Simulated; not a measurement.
Troubleshooting the program: a failed run on a sheet of MgI2 (3 atoms in the cell). The aim is a self-consistent single point with DFT, PBE, plane waves, default PAW files.

Cell that was meant: a = 4.1126 Å, b = 4.1126 Å, c = 17.3351 Å, α = 90.00°, β = 90.00°, γ = 120.00°.

Part of the input:

```yaml
# MgI2
crystal:
  lattice:
    - [2.17631000, 0.00000000, 0.00000000]
    - [-1.08815500, 1.88473900, 0.00000000]
    - [0.00000000, 0.00000000, 9.17334800]
  atoms:
    - { symbol: Mg, position: [0.00000000, 0.00000000, 0.50000000] }
    - { symbol: I, position: [0.33333300, 0.66666700, 0.59619500] }
```

Log, with long lists cut:

```
SCF iter   1: F=—  HF=-18911.601757 eV  |F-HF|=—  |Δ(HF+E_count)|=         —  Δρ=1.76e0  dr2=4.15e3  ethr=1.77e-3  ⟨swp⟩=56.6  Hψ=10311  notcnv=0  defer=6
all-band conjugate gradients solve this SCF's bands
preconditioner: auto → LDOS
SCF iter   2: F=—  HF=-20761.457598 eV  |F-HF|=—  |Δ(HF+E_count)|=    1.85e3  Δρ=3.92e0  dr2=3.40e4  ethr=1.77e-3  ⟨swp⟩=46.0  Hψ=15422  notcnv=90  defer=57  recentre
   [... lines left out ...]
SCF iter  16: F=—  HF=-16797.719767 eV  |F-HF|=—  |Δ(HF+E_count)|=   1.19e-7  Δρ=3.92e-5  dr2=2.74e-6  ethr=1.27e-7  ⟨swp⟩=3.9  Hψ=572  notcnv=0  defer=4
SCF iter  17: F=—  HF=-16797.719768 eV  |F-HF|=—  |Δ(HF+E_count)|=   1.67e-6  Δρ=2.02e-5  dr2=1.65e-7  ethr=6.23e-9  ⟨swp⟩=4.8  Hψ=801  notcnv=0  defer=4
SCF iter  18: F=-16797.719768 eV  HF=-16797.719768 eV  |F-HF|=1.16e-8  |Δ(HF+E_count)|=   2.31e-8  Δρ=7.02e-6  dr2=1.41e-8  ethr=2.27e-10  ⟨swp⟩=35.9  Hψ=4494  notcnv=0
Error: refused after 18 iterations: one_centre_occupation = 4.18e0 (threshold 2.00e0); read on the Mg atom at site 0 (counted from 0), in its partial waves of l = 2. The loop had accepted its state. The figure is how many electrons the atom's PAW partial-wave expansion lays in one spin orbital inside its sphere. Of a state that the partial waves describe, at an atom whose sphere does not reach far into another's, it is at most what a level can hold: about one, and more with the corrected tetrahedra; the threshold leaves room over one. Most likely the run has filled a ghost state, a level that the dataset's projectors bind and the atom lacks (a dataset that is sound under one [...]
```

What caused this, and what should be changed?

The fault is this: lattice multiplied by the bohr radius once too often. 1 bohr is 0.529 Å, so a mix-up scales every length by 1.89 or 0.529 and the volume by 6.75 or 0.148. To fix it, give the lengths in the unit that the key or card expects. The run ended without a result after 18 iterations.

An input that runs soundly differs in these lines (not the only fix; some lines may just follow from the change or write a value another way):
```diff
-    - [2.17631000, 0.00000000, 0.00000000]
-    - [-1.08815500, 1.88473900, 0.00000000]
-    - [0.00000000, 0.00000000, 9.17334800]
+    - [4.11262900, 0.00000000, 0.00000000]
+    - [-2.05631500, 3.56164100, 0.00000000]
+    - [0.00000000, 0.00000000, 17.33511600]
```

With that input, the run converged in 8 iterations: free energy E − TS (on the zero of these files) -16952.7902 eV; top of the valence band (on the code's own zero) -1.81 eV; gap on the k-point mesh 3.72 eV; pressure averaged over the cell with its vacuum 0.60 GPa; largest force (vector length) 0.195 eV/Å (DFT, PBE, plane waves, default PAW files).

On the sound input: the starting cell was generated: these elements placed on a structure prototype, without a prior relaxation; it need not be a known phase or ordering of this composition. Its lattice was rescaled in the plane by a random factor within 2.5 % of one. Spin-orbit coupling is off.
